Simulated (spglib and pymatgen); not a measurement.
**Sc2(Al3Co)3 structure problem**

Space group Cmcm (No. 63); a = 12.4706 Å, b = 7.2933 Å, c = 9.0048 Å, α = β = γ = 90.00°

| atom | site | symmetry | x | y | z |
|---|---|---|---|---|---|
| Sc | 8g | ..m | 0.3402 | 0.3334 | 0.2500 |
| Al | 16h | 1 | 0.1702 | 0.1652 | 0.0732 |
| Al | 8g | ..m | 0.1105 | 0.4507 | 0.2500 |
| Al | 8f | m.. | 0.0000 | 0.6704 | 0.0446 |
| Al | 4c | m2m | 0.0000 | 0.1193 | 0.2500 |
| Co | 8e | 2.. | 0.3284 | 0.0000 | 0.0000 |
| Co | 4a | 2/m.. | 0.0000 | 0.0000 | 0.0000 |

Primitive lattice vectors (Å):
```
 6.2353  -3.6467   0.0000
 6.2353   3.6467   0.0000
 0.0000   0.0000   9.0048
```

Task: Compute the reciprocal basis b1, b2, b3 (a_i·b_j = 2π δ_ij).

Result: rows in 1/Å:
```
 0.5038  -0.8615   0.0000
 0.5038   0.8615   0.0000
 0.0000   0.0000   0.6978
```

Zone volume 0.6057 Å⁻³.

Task: Reduce the Γ-centred 4×4×3 Monkhorst–Pack mesh by symmetry and time reversal: how many points are left?

Result: 14 of 48.

The structure is the DFT-relaxed one (GGA, GGA+U or r2SCAN) of Materials Project entry mp-1209089. (spglib and pymatgen; tolerance 0.01 Å.)
